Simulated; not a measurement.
Isomers of CH6FNSi, B3LYP-D3(BJ)/def2-TZVP minima from an xTB search, which can miss the lowest.
Isomer 1, SMILES C[SiH](N)F (charge 0, multiplicity 1):
```xyz
10

C      1.381    -0.182     0.130
Si    -0.285     0.595    -0.128
N     -1.514    -0.543     0.191
F     -0.309     1.151    -1.645
H      1.496    -1.074    -0.491
H      2.179     0.513    -0.140
H      1.517    -0.474     1.173
H     -0.544     1.776     0.719
H     -1.446    -1.499    -0.121
H     -2.474    -0.263     0.312
```
Isomer 2, SMILES CN[SiH2]F (charge 0, multiplicity 1):
```xyz
10

C     -1.413     0.086     0.037
N     -0.130    -0.601     0.112
Si     1.395     0.136     0.014
F      1.831     0.586    -1.472
H     -1.276     1.137     0.297
H     -1.857     0.047    -0.963
H     -2.126    -0.337     0.748
H     -0.195    -1.597    -0.029
H      1.367     1.386     0.798
H      2.404    -0.843     0.459
```

Correlated levels freeze the cores. MP2 and its Hartree–Fock in cc-pV(Q+d)Z are density fitted.

Run with an electronic-structure code (Gaussian orbitals). Each number belongs to the level named beside it.

The energy of isomer 2 above isomer 1 is E(isomer 2) − E(isomer 1). Total energies (hartree):

| level | isomer 2 | isomer 1 |
|---|---|---|
| HF/cc-pV(T+d)Z | -484.3652238 | -484.3963142 |
| MP2/cc-pV(T+d)Z | -485.1319088 | -485.1665117 |
| HF/cc-pV(Q+d)Z | -484.3861384 | -484.4171487 |
| MP2/cc-pV(Q+d)Z | -485.2121031 | -485.2473110 |
| CCSD(T)/cc-pV(T+d)Z | -485.1922449 | -485.2255735 |

Question: Work out the energy of isomer 2 above isomer 1 at the basis-set limit: extrapolate the MP2 correlation part as X⁻³, take Hartree–Fock from the larger set, and add the CCSD(T) − MP2 difference of cc-pV(T+d)Z.

Answer: 
1. Differences (1 hartree = 627.509 kcal/mol): HF/cc-pV(T+d)Z 19.509; MP2/cc-pV(T+d)Z 21.714; HF/cc-pV(Q+d)Z 19.459; MP2/cc-pV(Q+d)Z 22.093; CCSD(T)/cc-pV(T+d)Z 20.914.
2. Correlation parts, MP2 less HF: 2.204 in cc-pV(T+d)Z (X = 3), 2.634 in cc-pV(Q+d)Z (X = 4).
3. Limit (4³·(2.634) − 3³·(2.204))/(4³ − 3³) = 2.948; with HF/cc-pV(Q+d)Z it gives 22.407.
4. CCSD(T) less MP2 in cc-pV(T+d)Z: -0.800.
Result: 21.61 kcal/mol, against 21.71 at MP2/cc-pV(T+d)Z. It is an estimate of this method's limit, not of the exact value.

The program is an electronic-structure code.
